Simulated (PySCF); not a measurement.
Gas-phase reaction: 3 AlHCl2 → AlH3 + 2 AlCl + 4 Cl

Method: PySCF energies plus ideal-gas RRHO corrections (1 bar). † marks an energy on the PBE0/def2-TZVP geometry and frequencies; other levels use their own. MP2 and CCSD(T) freeze the core. Open shells (unrestricted): Cl (multiplicity 2, electronic degeneracy 6); the rest are closed-shell singlets. Spin-orbit splitting is ignored; it lowers the true energy and changes the entropy of Cl. AlHCl2, AlH3: computed as isolated molecules; such fragments, hydroxides, amides, oligomers or adducts are transient or little studied in the gas. MP2 isn't extrapolated to the basis-set limit; its ΔH°(298 K) is 1563.5 kJ in def2-SVP and 1644.5 kJ in def2-TZVPP. CCSD(T) isn't extrapolated to the basis-set limit; its ΔH°(298 K) is 1476.0 kJ in def2-SVP and 1543.5 kJ in def2-TZVPP. The harmonic model lacks anharmonicity and excited electronic states, which grow with temperature; levels with a mode under 35 cm⁻¹ are left out.

ΔH° and ΔS° at 298 K: CCSD(T)/def2-SVP† 1476 kJ, 470 J/K; MP2/def2-TZVPP† 1644 kJ, 470 J/K; PBE/def2-SVP 1593 kJ, 469 J/K.

Task: With the heat capacities included, give log10 K (1 bar) at 500, 600, 1000, 1200, 1800 K from CCSD(T)/def2-SVP†, MP2/def2-TZVPP†, PBE/def2-SVP.

Result: 
| T (K) | CCSD(T)/def2-SVP† | MP2/def2-TZVPP† | PBE/def2-SVP |
|---|---|---|---|
| 500 | -129.6 | -147.2 | -141.9 |
| 600 | -103.9 | -118.5 | -114.1 |
| 1000 | -52.4 | -61.3 | -58.6 |
| 1200 | -39.6 | -46.9 | -44.8 |
| 1800 | -18.2 | -23.1 | -21.7 |
